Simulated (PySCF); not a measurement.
Homolysis of single bonds, series HS-X. Isolated molecules, 0 K electronic values unless said otherwise. One relaxed conformer stands for each flexible species; it need not be the lowest. Strings in code marks are SMILES.

The four lowest singlet excitations (Tamm–Dancoff). The numbers are results of PySCF 2.14.0 with B3LYP-D3(BJ)/def2-TZVP, not measurements. B3LYP has the VWN-RPA correlation part, as in Gaussian. Excitations are Tamm–Dancoff values on a coarser integration grid. The basis has no diffuse functions, so Rydberg states are missing or too high.

| state | energy (eV) | wavelength (nm) | oscillator strength |
|---|---|---|---|
| S1 | 4.84 | 256 | 0.000 |
| S2 | 5.90 | 210 | 0.027 |
| S3 | 5.99 | 207 | 0.001 |
| S4 | 6.49 | 191 | 0.029 |

Which member gives these states?
A) `C[Si](C)(C)S` (C–Si–S–H torsion 180°)
B) `COC(=O)S` (C–O–C–S torsion -180°, O–C–S–H torsion 0°)
C) `CCS` (C–C–S–H torsion 62°)
D) `CC(=O)S` (O–C–S–H torsion 180°)

D, `CC(=O)S` (O–C–S–H torsion 180°)
